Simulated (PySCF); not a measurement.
Gas-phase reaction: 2 InH + Cl2 + 2 H → 2 InH2Cl

Energies from PySCF (xtb for GFN2), thermal terms from the rigid-rotor harmonic-oscillator model, ideal gas at 1 bar. † marks an energy on the PBE0/def2-TZVP geometry and frequencies; other levels use their own. Open shells (unrestricted): H (multiplicity 2); the rest are closed-shell singlets. GFN2 has no spin-polarisation term. B3LYP is the form with VWN-RPA correlation. In: scalar-relativistic def2 core potential, no spin-orbit coupling. InH, InH2Cl: computed as isolated molecules; such fragments, hydroxides, amides, oligomers or adducts are transient or little studied in the gas. The harmonic model lacks anharmonicity and excited electronic states, which grow with temperature; levels with a mode under 35 cm⁻¹ are left out.

| level | ΔE electronic, kJ | ΔH°(298 K), kJ | ΔS°(298 K), J/K | ΔG°(600 K), kJ |
|---|---|---|---|---|
| B3LYP/def2-TZVP† | -851 | -818 | -315 | -627 |
| BLYP/def2-TZVP† | -810 | -777 | -315 | -586 |
| GFN2-xTB | -793 | -765 | -314 | -575 |
| HF/def2-TZVP† | -807 | -774 | -315 | -583 |
| M06-2X/def2-TZVP† | -899 | -866 | -315 | -675 |
| PBE/def2-SVP | -850 | -819 | -315 | -628 |
| PBE/def2-TZVP† | -842 | -809 | -315 | -618 |
| PBE0/def2-SVP† | -887 | -854 | -315 | -663 |
| r2SCAN/def2-TZVP† | -912 | -879 | -315 | -688 |
| ωB97M-V/def2-TZVP† | -905 | -872 | -315 | -681 |
| ωB97X-V/def2-TZVP† | -921 | -888 | -315 | -697 |
ΔH° is lowest at ωB97X-V/def2-TZVP† and highest at GFN2-xTB. No reference value is set beside these.
